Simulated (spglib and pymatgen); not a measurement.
Tb₂MnGa₆ in Fm-3m

Space group Fm-3m (No. 225); a = b = c = 8.718 Å, α = β = γ = 90.00°

```tsv
atom	site	symmetry	x	y	z
Tb	8c	-43m	0.2500	0.2500	0.2500
Mn	4b	m-3m	0.5000	0.5000	0.5000
Ga	24e	4m.m	0.0000	0.0000	0.2170
```

Task: Decompose the zone-centre vibrations into irreducible representations and say which are IR or Raman active.

Result: Point group m-3m, 9 atoms in the primitive cell, 27 modes. Γ = A1g + Eg + T1g + 2T2g + 4T1u + T2u. Acoustic: T1u. IR active: 3T1u. Raman active: A1g + Eg + 2T2g. Silent: T1g + T2u. (Labels as in phonopy's character tables, standard setting.)

The structure is the DFT-relaxed one (GGA, GGA+U or r2SCAN) of Materials Project entry mp-1087513. Analysis: spglib and pymatgen, 0.01 Å.
